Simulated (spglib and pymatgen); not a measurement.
NiAgSe2 in R3m

```cif
data_Ag3Ni3Se6
_chemical_formula_sum 'Ni3 Ag3 Se6'
_space_group_name_H-M_alt 'R3m :H'
_space_group_IT_number 160
_space_group_name_Hall 'R 3 -2"'
_cell_length_a 3.64130
_cell_length_b 3.64130
_cell_length_c 20.76097
_cell_angle_alpha 90.000
_cell_angle_beta 90.000
_cell_angle_gamma 120.000
loop_
_atom_site_label
_atom_site_type_symbol
_atom_site_symmetry_multiplicity
_atom_site_Wyckoff_symbol
_atom_site_fract_x
_atom_site_fract_y
_atom_site_fract_z
_atom_site_occupancy
Ni1 Ni 3 a 0.00000 0.00000 0.00286 1
Ag1 Ag 3 a 0.00000 0.00000 0.85108 1
Se1 Se 3 a 0.00000 0.00000 0.72768 1
Se2 Se 3 a 0.00000 0.00000 0.27439 1
```

**Question.** Describe the stacking of atomic layers parallel to (100) and the surface mesh of an ideal cut.

**Answer.** Surface mesh 3.641 Å × 20.761 Å, angle 90.0°, area 75.60 Å². The stacking repeats (up to a lateral shift) every 1.051 Å. Layers (atoms within 0.1 Å grouped), per mesh:

| layer | height (Å) | atoms | gap to next (Å) |
|---|---|---|---|
| 1 | 0.00 | Ag Ni Se2 | 1.05 |

Structure: Materials Project mp-1018020, relaxed with DFT. By spglib and pymatgen, symprec 0.01 Å.
